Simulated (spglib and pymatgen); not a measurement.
Space group I4₁/amd, origin choice 1 (No. 141); a = b = 4.4065 Å, c = 19.3406 Å, α = β = γ = 90.00°

| atom | site | symmetry | x | y | z |
|---|---|---|---|---|---|
| Li | 8e | 2mm. | 0.0000 | 0.0000 | 0.1739 |
| Cu | 4a | -4m2 | 0.0000 | 0.0000 | 0.0000 |
| Sn | 8e | 2mm. | 0.0000 | 0.0000 | 0.3234 |

Question: What layers does a cut along (100) meet, and what is the surface unit cell?

Answer: Surface mesh 4.406 Å × 19.341 Å, angle 90.0°, area 85.22 Å². The stacking repeats (up to a lateral shift) every 2.203 Å. Layers (atoms within 0.1 Å grouped), per mesh:

```json
[
 {"layer": "1", "height (Å)": "0.00", "atoms": "Cu2 Li4 Sn4", "gap to next (Å)": "2.20"}
]
```

The structure is the DFT-relaxed one (GGA, GGA+U or r2SCAN) of Materials Project entry mp-1078460. Analysis: spglib and pymatgen, 0.01 Å.
